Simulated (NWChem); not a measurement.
Species: C2H6O2Si; SMILES C(=O)CO[SiH3]

```xyz
11

O     -0.7619     2.3931     0.0000
C      0.3715     2.0106     0.0000
C      0.8000     0.5647     0.0000
O     -0.2853    -0.2924     0.0000
Si    -0.1959    -1.9581     0.0000
H      1.2407     2.7239     0.0000
H      1.4600     0.4282     0.8848
H      1.4600     0.4282    -0.8848
H     -1.5958    -2.4541     0.0000
H      0.5337    -2.4427     1.2138
H      0.5337    -2.4427    -1.2138
```
Atoms are numbered in this order, from 1.

Results from NWChem. Geometry: optimised at PBE0/def2-SVP. GIAO values for the isolated, static molecule; σ is the absolute isotropic shielding, δ = σ(reference) − σ with the isolated reference molecule computed at the same levels (13C: tetramethylsilane, 1H: tetramethylsilane, 17O: water, 29Si: tetramethylsilane).

Problem. What does the run give for LDA (Slater exchange, VWN5)/pcSseg-1? Quantities: δ O1 (ppm); δ C2 (ppm); δ C3 (ppm); δ O4 (ppm); δ Si5 (ppm); δ H6 (ppm); δ H9 (rotor mean) (ppm).

Solution. The δ O1 (ppm) is 709.5 and the δ C2 (ppm) is 205.0. The δ C3 (ppm) is 82.0 and the δ O4 (ppm) comes out as 21.1. The δ Si5 (ppm) is -24.6 and the δ H6 (ppm) comes out as 9.81. The δ H9 (rotor mean) (ppm) is 5.27.
